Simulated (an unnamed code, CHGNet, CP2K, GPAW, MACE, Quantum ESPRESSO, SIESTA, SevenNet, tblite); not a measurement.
# Which run comes nearest? Ge(100) slab, H on the bottom face, dimerised (64 atoms)

The cell holds 64 atoms: 48 Ge and 16 H. Cell: a = 16.003 Å, b = 8.002 Å, c = 17.956 Å, α = 90.0°, β = 90.0°, γ = 90.0°. It derives from Ge (diamond-structure). Diamond-structure Ge (a = 5.658 Å), (100) slab of 6 atomic planes, 4 x 2 surface cells, H on the broken bonds of the bottom face, 10 Å of vacuum; top atoms paired into dimers, p(2x2) buckling; displaced by a Gaussian of 0.02 Å. Then every atom was moved at random, 0.02 Å r.m.s. a Cartesian component (hydrogen 0.6 of that). Regions: slab, 48 atoms (48 Ge); hydrogen, 16 atoms (16 H). Vacuum lies along c.

Geometry: as in the input.

The reference, a calculation:

| Quantity | Value |
| --- | --- |
| method | Kohn-Sham DFT, PBE, PAW, plane waves (unnamed code); cutoff 420 eV, Γ point, fermi-dirac smearing of 0.05 eV; PAW set soft_2 |
| r.m.s. force component | 0.615 eV/Å |
| longest force | 3.734 eV/Å |
| SCF cycles | 12 |
| time | 17 s on 8 threads of Arm Neoverse V2, shared host |
| CPU time | 2.1 min |

Runs, in no order:
A. QE PBE, sssp-1.3.0-efficiency, 25/200 Ry: Kohn-Sham DFT, PBE, SSSP efficiency 1.3.0 pseudopotentials, plane waves
B. CP2K PBE, DZVP-MOLOPT-SR, 630/50 Ry, diagonalisation: Kohn-Sham DFT, PBE, GTH-PBE pseudopotentials, Gaussian and plane waves, DZVP-MOLOPT-SR-GTH, diagonalisation
C. SevenNet l3i5 potential: machine-learned interatomic potential SevenNet l3i5, trained on PBE(+U) plane-wave data
D. QE PBE, sssp-1.3.0-efficiency, 45/360 Ry: Kohn-Sham DFT, PBE, SSSP efficiency 1.3.0 pseudopotentials, plane waves
E. SIESTA PBE, DZP, shift 0.01 Ry, mesh 300 Ry: Kohn-Sham DFT, PBE, PseudoDojo 0.4.1 norm-conserving pseudopotentials (converted to PSML), numerical atomic orbitals (DZP), diagonalisation

Q: Order them from the smallest to the largest r.m.s. force difference.

D, A, B, E, C.

```tsv
run	Δ force, r.m.s. (meV/Å)	share of r.m.s. force (%)
D. QE PBE, sssp-1.3.0-efficiency, 45/360 Ry	6.24	1.01
A. QE PBE, sssp-1.3.0-efficiency, 25/200 Ry	11.8	1.91
B. CP2K PBE, DZVP-MOLOPT-SR, 630/50 Ry, diagonalisation	54.7	8.89
E. SIESTA PBE, DZP, shift 0.01 Ry, mesh 300 Ry	115	18.7
C. SevenNet l3i5 potential	260	42.2
```

Machine-learned potentials mimic data converged in k, so the reference's own k-point error enters their differences. The runs have no spin polarisation, so any moments at edges, vacancies or dangling bonds can't form. The electronic-structure runs sample only Γ, in a cell whose shortest periodic width is 8 Å, which is coarse for a cell with partly filled levels.

[Logs are printed without paths, hosts, clocks, repeated set-up lines and the standing remarks that a program may print on its own settings, such as how far it seeks lower states.]

[Hosts, paths, dates, database ids (printed as entryN), source tags and the programs' standing remarks are cut or masked in the printed files.]

[This study's Quantum ESPRESSO runs used version 7.5.]
